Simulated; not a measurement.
# (GaN)2(MgO)2 [0001] superlattice, started as wurtzite: phonons and vibrational spectra, part 3 of 4

How does (GaN)2(MgO)2 [0001] superlattice, started as wurtzite vibrate, and is this structure a minimum?

DFT LDA, scalar-relativistic, plane waves, PAW.

So far. Step 4 (Tight relaxation): The largest force component left is 0.35 meV/Å and the pressure is 0.000 GPa, within the tolerances set. The cell now holds 10.92 Å³/atom. The relaxed cell has a = 3.400, c = 8.727 Å (conventional setting).

The structure was built from a prototype and need not be the compound's stable phase.

## (5) Modes at Γ

The zone centre is the only wavevector solved here; it holds the modes that light can see, as far as symmetry allows. The response to a homogeneous field gives the Born charges and the dielectric tensor, and its change with displacement the Raman tensors.

Contents of input.yaml:

```yaml
crystal:
  lattice:
    - [3.3995823214, 0.0, 0.0]
    - [-1.6997911607, 2.9441246526, 0.0]
    - [0.0, 0.0, 8.7266364249]
  atoms:
    - { symbol: Ga, position: [0.3333333333, 0.6666666667, -0.0320805285] }
    - { symbol: Ga, position: [0.6666666667, 0.3333333333, 0.2510564923] }
    - { symbol: Mg, position: [0.3333333333, 0.6666666667, 0.4817112303] }
    - { symbol: Mg, position: [0.6666666667, 0.3333333333, 0.7080733285] }
    - { symbol: "N", position: [0.3333333333, 0.6666666667, 0.1885813522] }
    - { symbol: "N", position: [0.6666666667, 0.3333333333, 0.4689678407] }
    - { symbol: O, position: [0.3333333333, 0.6666666667, 0.7384172613] }
    - { symbol: O, position: [0.6666666667, 0.3333333333, 0.9452730232] }
kpoints:
  mp_grid: { grid: [9, 9, 4] }
hamiltonian:
  xc: lda
scf:
  occupations: { method: fixed }
output:
  eigenvalues: true
phonons:
  method: dfpt
  dielectric: true
  rigid_motions: translations
  raman: true
```

The run is started by

```
$ dft run input.yaml --threads 4 --pin off --max-ram 14336MiB --backend cpu --events-out ev --progress --plain --runs-dir out
```

Numbers of over 12 decimals in the logs are rounded to 6 here.

The log of the run:

```text
[...]
Crystal: 8 atoms, lattice volume = 87.343 Å³
Basis set: ecut = 420 eV, 1709 PW (Γ), exchange–correlation on 48×48×120 points (8 copies of the dense FFT grid, shifted against one another)
Bands: 42, of which v1, the nominal top of the filled ones, is band 34 counted from 1 (33 counted from 0)
Symmetry: 6 space group operations
k-points: 95 of 324 (irreducible under 2 space group operations, time reversal used)
[...]
SCF iter   1: F=—  HF=-13081.616160 eV  |F-HF|=—  |Δ(HF+E_count)|=         —  Δρ=1.50e-2  dr2=1.80e-1  ethr=1.77e-3  ⟨swp⟩=4.9  Hψ=13941  notcnv=0  defer=568
[...]
SCF iter  12: F=-13081.556503 eV  HF=-13081.556503 eV  |F-HF|=1.09e-11  |Δ(HF+E_count)|=  2.18e-11  Δρ=1.77e-7  dr2=2.28e-11  ethr=1.00e-12  ⟨swp⟩=12.4  Hψ=24377  notcnv=0
SCF 1 converged in 12 iterations: F = -13081.556503 eV  dr2 = 2.28e-11
[...]
NSCF: frozen V_eff on 4 k-points
DFPT response loops at Γ: preconditioner auto → Resta (q_TF=auto, 2.617 Å⁻¹)  ε∞=6.9 (no band partly filled); β = 1.00, the filter's whole step (`scf.mixing.beta` (0.50) is not read by the response loops at its default; to damp them type it under 1.00, their step now; it binds the ground state too); Broyden in place of MSR1
── the response to a field inside a basis, on 10×10×4 k-points: an SCF that follows is theirs, and a resumed run solves both again ──
Bands: 35, of which v1, the nominal top of the filled ones, is band 34 counted from 1 (33 counted from 0)
k-points: 110
[...]
Eigensolver: Dense (110 Hₖ)
SCF iter   1: F=—  HF=-13081.481546 eV  |F-HF|=—  |Δ(HF+E_count)|=         —  Δρ=5.24e-4  dr2=6.82e-5  ethr=1.00e-1
[...]
SCF iter   8: F=-13081.481536 eV  HF=-13081.481536 eV  |F-HF|=2.73e-11  |Δ(HF+E_count)|=  6.55e-11  Δρ=2.54e-7  dr2=9.46e-11  ethr=1.00e-12
SCF 1 converged in 8 iterations: F = -13081.481536 eV  dr2 = 9.46e-11
[...]
WARN: field response: ε∞ stands inside a basis, on 10×10×4 points; the force constants stand on the 9×9×4 k-mesh, whose period is 12.83 times the interband length at k = (0.0000, 0.0000, 0.0000), direct gap 1.253 eV, under 14: take them and everything formed from them as unconverged, and compare with a denser kpoints.mp_grid
SCF converged after 12 iterations
Free energy (F): -13081.556503 eV
[...]
Internal energy: -13081.556503 eV  (E = F + TS)
E sigma→0 (E₀):  -13081.556503 eV
Fermi energy:    8.724966 eV
[...]
--- Band table (eV; the first three rows and the last of 95) ---
  k-point 0: bands = [... 30 lower, 7.4914, 7.8762, 8.7197, 8.7197, 9.9726, 11.7149, 13.9636, 15.1522, ... 4 higher]
  k-point 1: bands = [... 30 lower, 7.4912, 7.4912, 8.7221, 8.7221, 10.4538, 11.6507, 13.5776, 15.4756, ... 4 higher]
  k-point 2: bands = [... 30 lower, 7.4917, 7.4917, 8.7250, 8.7250, 11.0293, 11.4412, 13.2537, 15.7246, ... 4 higher]
  k-point 94: bands = [... 30 lower, 6.3249, 7.3137, 7.5819, 8.0975, 13.1082, 14.2944, 14.6297, 15.0294, ... 4 higher]
--- Phonons (Γ-DFPT): 16 representative perturbations + reference, on 95 of 324 k-points (Σ response iterations 61) ---
  k mesh reduced under 2 symmetry operations, with k and −k counted as one. Each operation leaves every solved perturbation unchanged. A smaller set is not considered because the run solves the response to a homogeneous field
  ASR residual: 1.693e-4 → 0.000e0 eV/Å²; symmetrization residual: 1.235e-5 eV/Å²
  ASR residual per site (eV/Å²): 4.25e-5 2.88e-5 3.87e-5 3.04e-5 4.58e-5 4.63e-5 1.38e-4 1.69e-4
  Γ frequencies (cm⁻¹): 0.00 0.00 0.00 139.29 139.29 180.71 180.71 207.87 250.76 250.76 287.73 330.69 422.45 422.45 435.52 457.61 457.61 515.57 539.80 539.80 658.98 668.93 668.93 717.61
  ε∞ (high-frequency dielectric tensor):
        4.808071     0.000000     0.000000
       -0.000000     4.808071    -0.000000
        0.000000    -0.000000     5.056630
  ε⁰ (static dielectric tensor: ions relaxed, cell fixed):
        9.580056     0.000000     0.000000
        0.000000     9.580056     0.000000
        0.000000     0.000000    17.700319
  ε⁰ − ε∞ (ionic part):
        4.771985     0.000000     0.000000
        0.000000     4.771985     0.000000
        0.000000     0.000000    12.643689
  softest optical mode at Γ: 139.29 cm⁻¹; the repairs (sum rule, projections) moved no ω² at Γ by more than (2.94 cm⁻¹)²
  Born effective charges Z* (e; rows j = field, columns β = displacement):
    site 0:
         2.77731    0.00000    0.00000
        -0.00000    2.77731    0.00000
         0.00000   -0.00000    3.30098
    site 1:
         2.70580    0.00000    0.00000
        -0.00000    2.70580    0.00000
         0.00000    0.00000    2.31678
    site 2:
         1.60841    0.00000    0.00000
        -0.00000    1.60841    0.00000
         0.00000   -0.00000    2.00459
    site 3:
         1.71505    0.00000    0.00000
        -0.00000    1.71505    0.00000
         0.00000   -0.00000    2.60997
    site 4:
        -2.66994   -0.00000   -0.00000
        -0.00000   -2.66994   -0.00000
        -0.00000   -0.00000   -2.16650
    site 5:
        -2.09456    0.00000   -0.00000
        -0.00000   -2.09456   -0.00000
        -0.00000    0.00000   -2.80718
    site 6:
        -1.70171    0.00000   -0.00000
         0.00000   -1.70171   -0.00000
        -0.00000    0.00000   -3.15925
    site 7:
        -2.34035    0.00000   -0.00000
        -0.00000   -2.34035   -0.00000
        -0.00000   -0.00000   -2.09937
  Z* charge neutrality: 1.812e-2 e pre-enforcement
  solved inside a basis spanned on kpoints, on 10×10×4 k-points transformed towards the longest dipole: ε∞ is read to err by 2.3e-2, Z* by 2.0e-2 e (field_mesh: kpoints solves on kpoints); Z* is corrected for what the basis lacks
  Raman tensors (in the event stream and the table raman_tensors.tsv): an entry may err by 4.3e0 Å², one of the second-order susceptibility by 4.0e0 pm/V (basis, points and sum rule); their sum over the sites missed zero by 8.027e-5 Å² ahead of its enforcement
  optical modes at Γ without the LO–TO term, one row a degenerate level:
      ω (cm⁻¹)  modes    IR ((D/Å)²/amu)  static Raman (Å⁴/amu)  depolarisation
        139.29      2             0.0010                 2.0065           0.750
        180.71      2             0.4931                 1.4218           0.750
        207.87      1            10.6664                11.0908           0.061
        250.76      2             0.0013                 3.1086           0.750
        287.73      1             2.9292                20.2593           0.003
        330.69      1             8.3090                 3.8050           0.175
        422.45      2            52.4325                13.7407           0.750
        435.52      1            24.6365                17.1492           0.001
        457.61      2             2.2980                 1.0453           0.750
        515.57      1             4.2084               278.7316           0.027
        539.80      2             8.2557                 1.6689           0.750
        658.98      1             4.0888               874.7789           0.030
        668.93      2            19.0467                37.2083           0.750
        717.61      1             2.2820                36.5132           0.003
  optical modes at Γ + LO–TO along q̂ = [1.0000, 0.0000, 0.0000]:
      ω (cm⁻¹)  modes    IR ((D/Å)²/amu)  static Raman (Å⁴/amu)  depolarisation
        139.29      1             0.0005                 1.0033           0.750
        139.30      1             0.0001                 1.0142           0.750
        180.71      1             0.2465                 0.7109           0.750
        182.31      1             0.0533                 0.5519           0.750
        207.87      1            10.6664                11.0908           0.061
        250.76      1             0.0007                 1.5543           0.750
        250.76      1             0.0001                 1.5390           0.750
        287.73      1             2.9292                20.2593           0.003
        330.69      1             8.3090                 3.8050           0.175
        422.45      1            26.2163                 6.8704           0.750
        435.52      1            24.6365                17.1492           0.001
        455.58      1             0.1068                 1.4644           0.750
        457.61      1             1.1490                 0.5227           0.750
        506.04      1             4.5851                 0.5625           0.750
        515.57      1             4.2084               278.7316           0.027
        539.80      1             4.1279                 0.8344           0.750
        576.83      1             8.9796                 4.1566           0.750
        658.98      1             4.0888               874.7789           0.030
        668.93      1             9.5234                18.6041           0.750
        717.61      1             2.2820                36.5132           0.003
        734.41      1            27.5391                28.2937           0.750
  optical modes at Γ + LO–TO along q̂ = [0.0000, 1.0000, 0.0000]:
      ω (cm⁻¹)  modes    IR ((D/Å)²/amu)  static Raman (Å⁴/amu)  depolarisation
        139.29      1             0.0005                 1.0033           0.750
        139.30      1             0.0001                 1.0142           0.750
        180.71      1             0.2465                 0.7109           0.750
        182.31      1             0.0533                 0.5519           0.750
        207.87      1            10.6664                11.0908           0.061
[...]
optical modes at Γ + LO–TO along q̂ = [0.0000, 0.0000, 1.0000]:
      ω (cm⁻¹)  modes    IR ((D/Å)²/amu)  static Raman (Å⁴/amu)  depolarisation
[...]
241.23      1             0.7508                 1.2919           0.441
        250.76      2             0.0013                 3.1086           0.750
        295.73      1             0.2687                13.6439           0.000
        356.96      1             1.2222                 3.0109           0.388
        422.45      2            52.4325                13.7407           0.750
        457.61      2             2.2980                 1.0453           0.750
        501.26      1             1.5717                85.0820           0.021
        539.80      2             8.2557                 1.6689           0.750
        596.53      1            17.4888               772.8228           0.047
        668.93      2            19.0467                37.2083           0.750
        688.80      1             9.6150               399.2394           0.009
        749.20      1            26.2032                 0.5680           0.653
```

Run time: 14 min. Hardware: 4 threads of Arm Neoverse V2, shared host; peak memory 2.8 GiB.

This step gave:

```
sum-rule residual before enforcement                    : 1.69e-4 eV/Å²
miss of the charge sum rule                             : 0.01812 e
estimated error of the dielectric tensor                : 0.02273
estimated error of the Born charges                     : 0.02046 e
point group                                             : 3m
highest optical mode at the zone centre (no LO-TO term) : 717.6 cm⁻¹
lowest optical zone-centre mode                         : 139.3 cm⁻¹
mean high-frequency dielectric constant                 : 4.891
largest Born charge (third of the trace)                : 2.952 e
mean static dielectric constant                         : 12.29
top of the zone-centre spectrum with the field          : 749.2 cm⁻¹
```

Without the LO-TO term. Patterns of degenerate modes are one choice out of their space. The modes at Γ (shares of kinetic energy by element, %):

```tsv
mode	frequency (cm⁻¹)	symmetry	Ga %	Mg %	N %	O %
1	0.0	acoustic	56	20	11	13
2	0.0	acoustic	56	20	11	13
3	0.0	acoustic	56	20	11	13
4	139.3	E	84	4	5	7
5	139.3	E	84	4	5	7
6	180.7	E	29	46	16	9
7	180.7	E	29	46	16	9
8	207.9	A1	32	39	2	26
9	250.8	E	9	61	14	16
10	250.8	E	9	61	14	16
11	287.7	A1	51	46	3	1
12	330.7	A1	43	27	6	24
13	422.4	E	14	1	61	24
14	422.4	E	14	1	61	24
15	435.5	A1	5	60	8	27
16	457.6	E	8	5	27	60
17	457.6	E	8	5	27	60
18	515.6	A1	0	4	2	93
19	539.8	E	0	29	0	71
20	539.8	E	0	29	0	71
21	659.0	A1	8	3	76	13
22	668.9	E	0	35	65	0
23	668.9	E	0	35	65	0
24	717.6	A1	5	2	90	2
```

Displacements in mode 4 (139.3 cm⁻¹), the largest set to 1:
```
Ga1 -0.52 -0.90  0.00
Ga2  0.59  1.00  0.00
Mg3  0.18  0.30  0.00
Mg4 -0.24 -0.41  0.00
N5   0.37  0.64  0.00
N6   0.19  0.32  0.00
O7  -0.28 -0.47  0.00
O8  -0.38 -0.65  0.00
```

Displacements in mode 6 (180.7 cm⁻¹), the largest set to 1:
```
Ga1 -0.04 -0.48  0.00
Ga2 -0.03 -0.39  0.00
Mg3  0.08  1.00  0.00
Mg4  0.07  0.84  0.00
N5  -0.03 -0.37  0.00
N6   0.07  0.95  0.00
O7   0.05  0.68  0.00
O8  -0.02 -0.22  0.00
```

Optical modes at the zone centre, without and with the macroscopic field of the longitudinal modes; each column is sorted by frequency, so a row need not hold one and the same mode. Modes with and without the field, by row:

```tsv
rank among optical modes	no field (cm⁻¹)	q along (1, 0, 0) (cm⁻¹)	q along (0, 0, 1) (cm⁻¹)
1	139.3	139.3	139.3
2	139.3	139.3	139.3
3	180.7	180.7	180.7
4	180.7	182.3	180.7
5	207.9	207.9	241.2
6	250.8	250.8	250.8
7	250.8	250.8	250.8
8	287.7	287.7	295.7
9	330.7	330.7	357
10	422.4	422.4	422.4
11	422.4	435.5	422.4
12	435.5	455.6	457.6
13	457.6	457.6	457.6
14	457.6	506	501.3
15	515.6	515.6	539.8
16	539.8	539.8	539.8
17	539.8	576.8	596.5
18	659	659	668.9
19	668.9	668.9	668.9
20	668.9	717.6	688.8
21	717.6	734.4	749.2
```

Born charge (rows field, columns displacement) (e), principal values of the symmetric part by kind of site:

```tsv
atom	atoms with these values	low	middle	high	mean
Ga1	1	2.78	2.78	3.30	2.95
Ga2	1	2.32	2.71	2.71	2.58
Mg3	1	1.61	1.61	2.00	1.74
Mg4	1	1.72	1.72	2.61	2.01
N5	1	-2.67	-2.67	-2.17	-2.50
N6	1	-2.81	-2.09	-2.09	-2.33
O7	1	-3.16	-1.70	-1.70	-2.19
O8	1	-2.34	-2.34	-2.10	-2.26
```

In full for Mg3:

```
1.61 0.00 0.00
0.00 1.61 0.00
0.00 0.00 2.00
```

High-frequency dielectric tensor:

```
4.81 0.00 0.00
0.00 4.81 0.00
0.00 0.00 5.06
```

Static dielectric tensor (ions relaxed, fixed cell):

```
 9.58  0.00  0.00
 0.00  9.58  0.00
 0.00  0.00 17.70
```

Transverse modes. Infrared lines, with heights relative to the strongest:

```tsv
position (cm⁻¹)	label	relative intensity
139	E	0.0
181	E	0.9
208	A1	20
251	E	0.0
288	A1	5.6
331	A1	16
422	E	100
436	A1	47
458	E	4.4
516	A1	8.0
540	E	16
659	A1	7.8
669	E	36
718	A1	4.4
```

(Part 3 of 4 ends here.)

[Logs are printed without paths, hosts, clocks, repeated set-up lines and the standing remarks that a program may print on its own settings, such as how far it seeks lower states.]

[Hosts, paths, dates, database ids (printed as entryN), source tags and the programs' standing remarks are cut or masked in the printed files.]
